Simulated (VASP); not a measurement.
# Dynamics of BaLi2Mg2Si2 at finite temperature

Wanted: temperature and structure of BaLi2Mg2Si2 along a short trajectory. The start is a cell from a database of measured crystal structures.

Program: VASP 6.6.1. Level of theory: LDA; plane waves and PAW (Ba_sv, Si, Mg, Li). Results are calculated unless marked as measured.

Most raw output is cut from this account.

**1. The starting structure**

Symmetry: R-3m, No. 166, trigonal system. The conventional cell has a = 4.578 Å, b = 4.578 Å, c = 26.052 Å, α = 90.00°, β = 90.00°, γ = 120.00°. Nearest to Ba lie 2 Mg at 3.53 Å and 6 Si at 3.55 Å and 6 Li at 3.64 Å. Si has 3 Li at 2.65 Å and 4 Mg at 2.77 to 2.88 Å and 3 Ba at 3.55 Å nearest. Mg has 4 Si at 2.77 to 2.88 Å and 3 Li at 2.84 Å and 3 Mg at 3.10 Å and 1 Ba at 3.53 Å nearest. Nearest to Li lie 3 Si at 2.65 Å and 3 Mg at 2.84 Å and 3 Ba at 3.64 Å and 1 Li at 3.68 Å. Farther neighbours are not listed.

**2. Relax the host**

The later steps need the crystal at this functional's own lattice; a raised cutoff keeps the stress reliable while the cell changes.

Contents of INCAR:

```
SYSTEM = BaLi2Mg2Si2
PREC = Accurate
ENCUT = 350
EDIFF = 1E-06
NELM = 120
ISMEAR = 0
SIGMA = 0.1
LREAL = .FALSE.
ALGO = Normal
GGA = CA
NBANDS = 19
LORBIT = 11
LWAVE = .FALSE.
LCHARG = .FALSE.
KPAR = 4
IBRION = 2
NSW = 40
ISIF = 3
EDIFFG = -0.02
POTIM = 0.4
```

Contents of POSCAR:

```
BaLi2Mg2Si2
1.0
    2.2890000000      1.3215547662      8.6840000000
   -2.2890000000      1.3215547662      8.6840000000
    0.0000000000     -2.6431095324      8.6840000000
Ba Si Mg Li
1 2 2 2
Direct
    0.0000000000      0.0000000000      0.0000000000
    0.2421000000      0.2421000000      0.2421000000
    0.7579000000      0.7579000000      0.7579000000
    0.1356100000      0.1356100000      0.1356100000
    0.8643900000      0.8643900000      0.8643900000
    0.5705900000      0.5705900000      0.5705900000
    0.4294100000      0.4294100000      0.4294100000
```

Contents of KPOINTS:

```
Automatic mesh
0
Gamma
5 5 5
0 0 0
```

Potentials, in the order of the species: Ba_sv, Si, Mg and Li (LDA family, release 64).

Started as:

```sh
> mpirun -np 4 vasp_std
```

The job ended after 68 s (4 MPI ranks of Intel Xeon 6975P-C (Granite Rapids), shared host; peak memory 1.6 GiB).

The k-mesh is coarse for a metal. Harder data sets than Ba_sv exist (the GW ones), and pressures, volumes and forces can shift noticeably with them. The run keeps the 12 symmetry operations of its start, so it cannot find a distortion of lower symmetry.

The steps of the relaxation:

```
step  energy less that of the first step (eV)  largest force (eV/Å)  pressure (GPa)  volume (Å³)
   1                                   0.0000                0.0251           -2.40       157.62
   2                                  -0.0636                0.0472           -0.83       151.53
   3                                  -0.0713                0.0794           -0.02       148.84
   4                                  -0.0713                0.0815            0.03       148.67
   5                                  -0.0721                0.0529            0.02       148.65
   6                                  -0.0724                0.0235            0.01       148.63
   7                                  -0.0725                0.0162           -0.01       148.65
```

```
conventional cell, symmetrised  before   after  change
                         a (Å)   4.578   4.477  -2.2 %
                         b (Å)   4.578   4.477  -2.2 %
                         c (Å)  26.052  25.697  -1.4 %
              volume (Å³/atom)   22.52   21.24  -5.7 %
```

Final coordinates:

```xyz
7
Lattice="2.2383 1.2923 8.5656 -2.2383 1.2923 8.5656 0.0000 -2.5845 8.5656" Properties=species:S:1:pos:R:3 pbc="T T T"
Ba    0.0000    0.0000    0.0000
Si    0.0000    0.0000    6.2288
Si    0.0000    0.0000   19.4680
Mg    0.0000    0.0000    3.4858
Mg    0.0000    0.0000   22.2110
Li    0.0000    0.0000   14.6584
Li    0.0000    0.0000   11.0384
```

Numbers from this step:

```yaml
electronic_cycles: 47
electrons: 24
free_energy_toten: -24.29 eV
energy_at_zero_smearing: -24.29 eV
fermi_energy: 3.345 eV
labelled_metallic_from_the_levels_on_this_mesh: yes
```

The run ended after 7 ionic steps, 0.073 eV below its first step, once forces and stress met EDIFFG = -0.02.

**3. Relax the host again, on a new basis**

The volume changed by more than 5 %, so the plane waves of the start no longer fit; a second relaxation removes that error.

Edit INCAR of step 2 so:

```diff
@@ -16,3 +16,3 @@
 IBRION = 2
-NSW = 40
+NSW = 30
 ISIF = 3
```

Contents of POSCAR:

```
BaLi2Mg2Si2
1.0
    2.2382562996      1.2922578771      8.5655922809
   -2.2382562996      1.2922578771      8.5655922809
    0.0000000000     -2.5845157543      8.5655922809
Ba Si Mg Li
1 2 2 2
Direct
    0.0000000000      0.0000000000      0.0000000000
    0.2423970709      0.2423970709      0.2423970709
    0.7576029291      0.7576029291      0.7576029291
    0.1356520337      0.1356520337      0.1356520337
    0.8643479663      0.8643479663      0.8643479663
    0.5704369378      0.5704369378      0.5704369378
    0.4295630622      0.4295630622      0.4295630622
```

KPOINTS is that of step 2.

Started as:

```sh
> mpirun -np 4 vasp_std
```

Wall time 18 s (4 MPI ranks); peak memory 1.3 GiB; 69 s of CPU time.

Little changed from the start: no atom moved by 0.005 Å and no cell edge by 0.1 %.

This step gave:

| Quantity | Value |
| --- | --- |
| electronic cycles | 13 |

The start already met the threshold, so nothing moved.

**4. Molecular dynamics**

System of this step: BaLi2Mg2Si2. The structure is trigonal, space group R-3m (No. 166). The conventional cell has a = 4.477 Å, b = 4.477 Å, c = 25.697 Å, α = 90.00°, β = 90.00°, γ = 120.00°. Nearest to Ba lie 6 Si at 3.48 Å and 2 Mg at 3.49 Å and 6 Li at 3.58 Å. Si has 3 Li at 2.59 Å and 4 Mg at 2.74 to 2.83 Å and 3 Ba at 3.48 Å nearest. Mg has 4 Si at 2.74 to 2.83 Å and 3 Li at 2.78 Å and 3 Mg at 3.04 Å and 1 Ba at 3.49 Å nearest. Nearest to Li lie 3 Si at 2.59 Å and 3 Mg at 2.78 Å and 3 Ba at 3.58 Å and 1 Li at 3.62 Å. Farther neighbours are not listed.

Few k-points, a looser threshold and, at fixed cell, a modest cutoff make many steps affordable, at some cost in the accuracy of forces and more in that of pressure. The electronic smearing is set to the highest ionic temperature of the stage, and to no less than 300 K.

Contents of INCAR:

```
SYSTEM = BaLi2Mg2Si2
PREC = Normal
ENCUT = 220
EDIFF = 1E-04
NELM = 120
ISMEAR = -1
SIGMA = 0.0259
LREAL = Auto
ALGO = VeryFast
GGA = CA
LWAVE = .FALSE.
LCHARG = .FALSE.
KPAR = 4
IBRION = 0
NSW = 120
POTIM = 1
TEBEG = 100
TEEND = 100
ISYM = 0
ISIF = 2
NELMIN = 4
MAXMIX = 40
NBLOCK = 1
RANDOM_SEED = 136764 0 0
NWRITE = 1
MDALGO = 1
ANDERSEN_PROB = 0.1
```

Contents of POSCAR:

```
BaLi2Mg2Si2
1.0
   -4.4765125992     -2.5845157543      8.5655922809
    4.4765125992     -2.5845157543      8.5655922809
    0.0000000000      5.1690315085      8.5655922809
Ba Si Mg Li
4 8 8 8
Direct
    0.0000000000      0.0000000000      0.0000000000
    0.5000000000      0.5000000000      0.0000000000
    0.5000000000      0.0000000000      0.5000000000
    0.0000000000      0.5000000000      0.5000000000
    0.2423970709      0.2423970709      0.2423970709
    0.7423970709      0.7423970709      0.2423970709
    0.7423970709      0.2423970709      0.7423970709
    0.2423970709      0.7423970709      0.7423970709
    0.7576029291      0.7576029291      0.7576029291
    0.2576029291      0.2576029291      0.7576029291
    0.2576029291      0.7576029291      0.2576029291
    0.7576029291      0.2576029291      0.2576029291
    0.1356520337      0.1356520337      0.1356520337
    0.6356520337      0.6356520337      0.1356520337
    0.6356520337      0.1356520337      0.6356520337
    0.1356520337      0.6356520337      0.6356520337
    0.8643479663      0.8643479663      0.8643479663
    0.3643479663      0.3643479663      0.8643479663
    0.3643479663      0.8643479663      0.3643479663
    0.8643479663      0.3643479663      0.3643479663
    0.5704369378      0.5704369378      0.5704369378
    0.0704369378      0.0704369378      0.5704369378
    0.0704369378      0.5704369378      0.0704369378
    0.5704369378      0.0704369378      0.0704369378
    0.4295630622      0.4295630622      0.4295630622
    0.9295630622      0.9295630622      0.4295630622
    0.9295630622      0.4295630622      0.9295630622
    0.4295630622      0.9295630622      0.9295630622
```

Contents of KPOINTS:

```
Automatic mesh
0
Gamma
2 2 2
0 0 0
```

Started as:

```sh
> mpirun -np 4 vasp_std
```

Wall time 6.4 min (4 MPI ranks); peak memory 1.3 GiB; 25 min of CPU time.

The trajectory, sampled:

```
time (fs)  T (K)  potential (meV/atom)
      1.0    100                   0.0
      9.0     74                   1.7
     17.0     53                   3.8
     25.0     67                   4.9
     33.0     74                   4.8
     41.0    103                   5.5
     49.0     70                   6.6
     57.0     79                   6.3
     64.0     98                   5.6
     72.0     84                   6.3
     80.0    106                   6.6
     88.0    134                   6.2
     96.0     97                   8.2
    104.0    108                  10.5
    112.0     76                  12.0
    120.0    120                  12.1
```

Mean square displacement at the end: Ba 0.0014 Å², Si 0.0081 Å², Mg 0.0047 Å², Li 0.016 Å².

Positions (Å) and forces (eV/Å) at 120.0 fs:

```xyz
28
Lattice="-4.477 -2.585 8.566 4.477 -2.585 8.566 0.000 5.169 8.566" Properties=species:S:1:pos:R:3:forces:R:3 pbc="T T T"
Ba    0.005   -5.149   17.129    0.025   -0.159   -0.041
Ba    0.051   -2.582    8.561   -0.253    0.043    0.088
Ba   -2.208    1.299    8.547    0.057   -0.011    0.051
Ba    2.227    1.271    8.588   -0.094    0.052   -0.146
Si   -0.086   -0.074    6.256    0.233    0.442   -0.105
Si   -0.039   -2.530   14.836   -0.084   -0.264   -0.002
Si   -2.182    1.180   14.922   -0.326    0.545   -0.415
Si    2.224    1.291   14.775    0.203    0.045   -0.004
Si   -0.039   -0.023   19.418    0.031   -0.028    0.240
Si   -0.040    2.621   10.864   -0.042   -0.003    0.128
Si    2.218   -1.302   10.864   -0.003    0.012    0.113
Si   -2.206   -1.293   10.879   -0.082   -0.010    0.122
Mg    0.000    0.026    3.487   -0.085   -0.078   -0.044
Mg    0.044   -2.586   12.143   -0.410   -0.082   -0.538
Mg   -2.239    1.302   12.062   -0.133   -0.043    0.129
Mg    2.188    1.312   12.032    0.197   -0.044    0.077
Mg   -0.061   -0.003   22.215    0.164   -0.051   -0.015
Mg   -0.022    2.655   13.663   -0.159   -0.361   -0.083
Mg    2.142   -1.313   13.583    0.416    0.253    0.181
Mg   -2.244   -1.305   13.656    0.115   -0.007   -0.025
Li    0.067    0.009   14.753   -0.228    0.068   -0.102
Li    0.012    2.549    5.935   -0.114   -0.005    0.162
Li    2.206   -1.298    6.146    0.033    0.063   -0.052
Li   -2.346   -1.175    6.138    0.182   -0.571   -0.019
Li   -0.004    0.080   11.089   -0.074   -0.312   -0.061
Li   -0.013   -2.610   19.492    0.038    0.076    0.144
Li   -2.271    1.239   19.513    0.103    0.292    0.088
Li    2.134    1.253   19.490    0.288    0.129    0.129
```

This step gave:

| Item | Value |
| --- | --- |
| electronic cycles | 497 |
| electrons | 96 |
| mean temperature over the second half | 100.6 K |
| mean potential energy over the second half | -3.452 eV/atom |

The pair distribution g(r) has structure finer than the step of the table below, so its rows give means over 0.25 Å, whole bins alone (the curve runs from 0.0429 to 5.96 Å). Peaks (Å: height): Si-Si 4.500: 11.1, 4.671: 5.80, 5.357: 3.65; Si-Mg 2.786: 19.0, 5.271: 13.3; Si-Li 2.614: 18.1, 4.671: 3.79, 5.100: 2.98; Mg-Mg 3.043: 15.8, 4.500: 13.0, 5.357: 2.88; Mg-Li 2.786: 15.6, 3.729: 7.13, 5.271: 4.20, 5.786: 3.11.

Second half of the stage. Pair distribution g(r) against r; means over each step:

```
r (Å)  Si-Si    Si-Mg   Si-Li   Mg-Mg  Mg-Li  Li-Li
 2.00      0        0       0       0      0      0
 2.25      0        0  0.0258       0      0      0
 2.50      0   0.0735    7.37       0  0.182      0
 2.75      0     9.47    3.18  0.0872   7.95      0
 3.00      0     2.40  0.0228    7.00   1.01      0
 3.25      0  0.00199       0   0.606      0      0
 3.50      0        0       0       0   1.35  0.808
 3.75      0        0       0       0   3.75  0.830
 4.00      0        0       0       0  0.109  0.117
 4.25  0.802        0   0.105   0.630      0  0.790
 4.50   6.47        0    1.96    6.38      0   6.03
 4.75   2.92        0    2.13  0.0787      0  0.258
 5.00  0.149    0.279    1.05       0  0.112      0
 5.25   1.96     6.69    1.78   0.837   2.19  0.256
 5.50  0.495    0.691  0.0285    1.59  0.307   1.84
 5.75      0        0       0       0   1.69   3.53
```

Beyond half the shortest lattice vector, 4.5 Å, g(r) counts periodic images.

From every step, with the plain mean of all displacements taken off; figures from the saved frames alone differ a little. Table of mean square displacement by time:

```
time (fs)  Ba (Å²)  Si (Å²)  Mg (Å²)  Li (Å²)
        5        0   3.0e-4   2.0e-4   9.0e-4
       10   2.0e-4   6.0e-4   7.0e-4   0.0031
       15   3.0e-4   6.0e-4   0.0013   0.0048
       20   3.0e-4   8.0e-4   0.0017   0.0056
       25   3.0e-4   0.0012   0.0019   0.0053
       30   4.0e-4   0.0018   0.0024   0.0042
       35   4.0e-4   0.0022   0.0029   0.0033
       40   3.0e-4   0.0025   0.0035   0.0038
       45   3.0e-4   0.0028   0.0041   0.0044
       50   5.0e-4   0.0032   0.0041   0.0053
       55   6.0e-4   0.0032   0.0036   0.0057
       60   7.0e-4   0.0031   0.0034   0.0067
       65   9.0e-4   0.0028   0.0031    0.008
       70   0.0012   0.0027   0.0032   0.0104
       75   0.0015   0.0032   0.0032   0.0116
       80   0.0015   0.0031   0.0034   0.0119
       85   0.0015   0.0035   0.0033   0.0117
       90   0.0016   0.0043   0.0033   0.0124
       95   0.0018   0.0055    0.003    0.015
      100    0.002   0.0069   0.0028   0.0176
      105   0.0021   0.0083   0.0027   0.0186
      110   0.0022   0.0089   0.0031   0.0186
      115   0.0024   0.0085   0.0038   0.0178
```

**5. Outcome**

```yaml
stage_1_andersen_100_to_100_k: mean temperature over the second half 101 K
```

Over the second half of the last stage the temperature averages 101 K, against a target of 100 K at its end. The stage lasts 119 fs, and over its second half the mean square displacements average 0.0017 Å² for Ba, 0.0052 Å² for Si, 0.0032 Å² for Mg and 0.014 Å² for Li. In the last stage some displacements still grow at the end, so the places and amplitudes are not settled. The run is short and the cell small, so averages carry sampling noise and a crystal can overheat past its melting point. Pair distances beyond half the cell's width count periodic images.

[Lines on the potential files, build, host, timing and source positions are cut from VASP's logs without a mark.]

[Logs are printed without paths, hosts, clocks, repeated set-up lines and the standing remarks that a program may print on its own settings, such as how far it seeks lower states.]

[Hosts, paths, dates, database ids (printed as entryN), source tags and the programs' standing remarks are cut or masked in the printed files.]

[Runs that stopped without an error message from VASP are left out.]
